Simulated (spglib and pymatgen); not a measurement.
# Ba2TlH7O7 in C2/c

```cif
data_H28Ba8O28Tl4
_chemical_formula_sum 'Ba8 Tl4 H28 O28'
_space_group_name_H-M_alt 'C2/c'
_space_group_IT_number 15
_space_group_name_Hall '-C 2yc'
_cell_length_a 12.04819
_cell_length_b 6.61864
_cell_length_c 10.65965
_cell_angle_alpha 90.000
_cell_angle_beta 98.692
_cell_angle_gamma 90.000
loop_
_atom_site_label
_atom_site_type_symbol
_atom_site_symmetry_multiplicity
_atom_site_Wyckoff_symbol
_atom_site_fract_x
_atom_site_fract_y
_atom_site_fract_z
_atom_site_occupancy
Ba1 Ba 8 f 0.11950 0.68810 0.12890 1
Tl1 Tl 4 c 0.25000 0.25000 0.00000 1
H1 H 8 f 0.10670 0.01430 0.38190 1
H2 H 8 f 0.12820 0.44260 0.35180 1
H3 H 8 f 0.14300 0.17500 0.20480 1
H4 H 4 e 0.00000 0.12990 0.25000 1
O1 O 8 f 0.40400 0.05140 0.10220 1
O2 O 8 f 0.16760 0.04460 0.45460 1
O3 O 8 f 0.19070 0.29280 0.19740 1
O4 O 4 e 0.00000 0.01680 0.75000 1
```

### Question
Do the factor-group analysis of the Γ-point phonons.

### Answer
Point group 2/m, 34 atoms in the primitive cell, 102 modes. Γ = 23Ag + 25Bg + 26Au + 28Bu. Acoustic: Au + 2Bu. IR active: 25Au + 26Bu. Raman active: 23Ag + 25Bg. Silent: none. (Labels as in phonopy's character tables, standard setting.)

The structure is the DFT-relaxed one (GGA, GGA+U or r2SCAN) of Materials Project entry mp-757586. By spglib and pymatgen, symprec 0.01 Å.
